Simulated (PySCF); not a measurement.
Gas-phase reaction: 2 SnH₂F₂ + 3 SnH₂ + 3 HCl = 4 SnH₃F + SnHCl₃

Energies from PySCF, thermal terms from the rigid-rotor harmonic-oscillator model, ideal gas at 1 bar. † marks an energy on the PBE0/def2-TZVP geometry and frequencies; other levels use their own. MP2 freezes the core. All species are closed-shell singlets. Sn: scalar-relativistic def2 core potential, no spin-orbit coupling. SnH₂F₂, SnH₂, SnH₃F, SnHCl₃: computed as isolated molecules; such fragments, hydroxides, amides, oligomers or adducts are transient or little studied in the gas. MP2 isn't extrapolated to the basis-set limit.

M06-2X/def2-TZVP† gives ΔH°(298 K) = -498 kJ.

What do PBE0/def2-QZVP†, MP2/def2-SVP†, PBE0/def2-TZVP give?

PBE0/def2-QZVP†: -461 kJ; MP2/def2-SVP†: -479 kJ; PBE0/def2-TZVP: -466 kJ. For scale, ΔH°(298 K) is -498 kJ at this level, -471 kJ at ωB97M-V/def2-TZVP†, and runs from -527 to -149 kJ over the 18 levels computed.
